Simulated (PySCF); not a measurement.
C3H8B3O3, SMILES [CH2]B1OB(C)OB(C)O1, doublet (GFN2-xTB optimised geometry):

```
17

C      2.444     0.083    -0.009
B      0.920     0.074    -0.007
O      0.212     1.254     0.000
B     -1.152     1.254     0.000
C     -1.956     2.625     0.000
O     -1.815     0.057    -0.005
B     -1.137    -1.132    -0.010
C     -1.927    -2.510     0.004
O      0.226    -1.115    -0.012
H      3.014     0.995    -0.004
H      3.025    -0.822    -0.014
H     -1.780     3.170    -0.924
H     -3.025     2.467     0.099
H     -1.626     3.270     0.810
H     -1.415    -3.270    -0.579
H     -2.003    -2.887     1.021
H     -2.938    -2.399    -0.377
```

Method: unrestricted B3LYP/def2-SVP (PySCF 2.14.0).

What are the frontier orbital energies (α orbitals alone; a β orbital can be the lowest empty one) and the dipole moment?

HOMO-2 -8.89 eV, HOMO-1 -8.61 eV, HOMO -6.95 eV, LUMO 0.21 eV, LUMO+1 0.88 eV; dipole moment 0.61 D.

On the same geometry unrestricted PBE/def2-SVP (PySCF) gives HOMO-2 -7.50 eV, HOMO-1 -7.28 eV, HOMO -5.94 eV, LUMO -0.65 eV, LUMO+1 0.01 eV; dipole moment 0.56 D.

Meta-Löwdin charges at B3LYP/def2-SVP: C1 -0.25, B2 0.41, O3 -0.39, B4 0.47, C5 -0.42, O6 -0.39, B7 0.47, C8 -0.42, O9 -0.39, H10 0.12, H11 0.12, H12 0.12, H13 0.11, H14 0.11, H15 0.11, H16 0.12, H17 0.11.
